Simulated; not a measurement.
Molecule: C₄H₁₁Si (charge -1, singlet). It need not be the lowest isomer of its formula. Whether it binds its extra electron was not tested at this geometry. 
Structure (B3LYP-D3(BJ)/def2-TZVP minimum search):
```
Si
C 1 1.7686
H 2 1.0909 1 119.67
H 2 1.0909 3 112.65 1 148.77
C 1 1.9151 2 112.14 3 -166.59
H 5 1.0929 1 110.47 2 62.01
H 5 1.0952 6 107.45 1 120.10
H 5 1.0958 6 108.59 7 116.19
C 1 1.9151 2 112.14 3 -46.82
H 9 1.0929 1 110.47 2 -62.01
H 9 1.0952 10 107.45 1 -120.10
H 9 1.0958 10 108.59 11 -116.19
C 1 1.9413 2 121.95 3 73.29
H 13 1.0953 1 109.99 2 58.81
H 13 1.0953 14 107.01 1 119.45
H 13 1.0990 14 107.99 15 116.04
```
Charge -1, spin multiplicity 1.

Basis-set convergence of Hartree-Fock and MP2 correlation energies (hartree) with the program. Correlated levels leave the core frozen unless marked. No spin-orbit coupling. Non-relativistic. This anion needs diffuse functions, which these sets lack.

| basis | functions | E(HF) | E(corr, MP2) |
|---|---|---|---|
| cc-pV(D+d)Z | 134 | -446.77704 | -0.70001 |
| cc-pV(T+d)Z | 313 | -446.84872 | -0.86354 |
| cc-pV(Q+d)Z | 614 | ___ | ___ |

### Question
Some entries are withheld; supply them.

### Answer

- cc-pV(Q+d)Z, E(HF): -446.86582
- cc-pV(Q+d)Z, E(corr, MP2): -0.91977
